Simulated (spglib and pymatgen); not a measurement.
A powder of Sr(CoSi)₂ is tetragonal.

Simulated powder pattern, Cu Kα, λ = 1.54184 Å (kinematic, ideal powder, no thermal factors, no anomalous dispersion; the 18 strongest lines at most, above 1 %, up to 2θ = 90°):

```json
[
 {"2θ (°)": "16.31", "I/Imax (%)": "16"},
 {"2θ (°)": "24.21", "I/Imax (%)": "21"},
 {"2θ (°)": "32.96", "I/Imax (%)": "24"},
 {"2θ (°)": "33.74", "I/Imax (%)": "66"},
 {"2θ (°)": "36.49", "I/Imax (%)": "100"},
 {"2θ (°)": "46.50", "I/Imax (%)": "46"},
 {"2θ (°)": "46.91", "I/Imax (%)": "8.2"},
 {"2θ (°)": "47.89", "I/Imax (%)": "9.7"},
 {"2θ (°)": "53.11", "I/Imax (%)": "5.3"},
 {"2θ (°)": "58.17", "I/Imax (%)": "17"},
 {"2θ (°)": "58.68", "I/Imax (%)": "26"},
 {"2θ (°)": "61.19", "I/Imax (%)": "36"},
 {"2θ (°)": "67.87", "I/Imax (%)": "14"},
 {"2θ (°)": "68.97", "I/Imax (%)": "6.4"},
 {"2θ (°)": "77.55", "I/Imax (%)": "6.9"},
 {"2θ (°)": "77.99", "I/Imax (%)": "5.6"},
 {"2θ (°)": "79.60", "I/Imax (%)": "18"},
 {"2θ (°)": "87.46", "I/Imax (%)": "10"}
]
```

Problem. What lattice and cell parameters give these lines?

Solution. Centring I, a = 3.9057 Å, b = 3.9057 Å, c = 10.8688 Å, α = 90.00°, β = 90.00°, γ = 90.00°. Lines: 16.31° (002), 24.21° (101), 32.96° (004), 33.74° (103), 36.49° (112), 46.50° (200), 46.91° (114), 47.89° (105), 53.11° (211), 58.17° (204), 58.68° (213), 61.19° (116), 67.87° (220), 68.97° (215), 77.55° (224), 77.99° (303), 79.60° (312), 87.46° (208). The structure behind the pattern has space group I4/mmm (No. 139); the lines alone need not fix it.

The structure is the DFT-relaxed one (GGA, GGA+U or r2SCAN) of Materials Project entry mp-1069057. Analysis: spglib and pymatgen, 0.01 Å.
